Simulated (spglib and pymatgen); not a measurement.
```
CELL_PARAMETERS angstrom
      5.00479     0.00000     0.00000
     -2.50239     4.33428     0.00000
      0.00000     0.00000     7.54858
ATOMIC_POSITIONS crystal
  Li 0.00000 0.00000 0.00000
  Co 0.50000 0.50000 0.24991
  Co 0.50000 0.50000 0.75009
  Co 0.00000 0.50000 0.24991
  Co 0.00000 0.50000 0.75009
  Co 0.50000 0.00000 0.24991
  Co 0.50000 0.00000 0.75009
  Ge 0.66667 0.33333 0.00000
  Ge 0.33333 0.66667 0.00000
  Ge 0.33333 0.66667 0.50000
  Ge 0.66667 0.33333 0.50000
  Ge 0.00000 0.00000 0.33054
  Ge 0.00000 0.00000 0.66946
```

**Question.** Compute the reciprocal basis b1, b2, b3 (a_i·b_j = 2π δ_ij).

**Answer.** rows in 1/Å:
```
1.2554  0.7248  0.0000
0.0000  1.4497  0.0000
0.0000  0.0000  0.8324
```

Zone volume 1.515 Å⁻³.

**Question.** Reduce the Γ-centred 8×8×5 Monkhorst–Pack mesh by symmetry and time reversal: how many points are left?

**Answer.** 30 of 320.

**Question.** Give a standard band path and its points in this reciprocal basis.

**Answer.** One answer among several that fit: the path of Hinuma et al. (seekpath, lattice type hP2): Γ–M, M–K, K–Γ, Γ–A, A–L, L–H, H–A, L–M, H–K.

```tsv
point	k1	k2	k3
Γ	0.0000	0.0000	0.0000
M	0.5000	0.0000	0.0000
K	0.3333	0.3333	0.0000
A	0.0000	0.0000	0.5000
L	0.5000	0.0000	0.5000
H	0.3333	0.3333	0.5000
```

The structure is the DFT-relaxed one (GGA, GGA+U or r2SCAN) of Materials Project entry mp-4107. (spglib and pymatgen; tolerance 0.01 Å.)
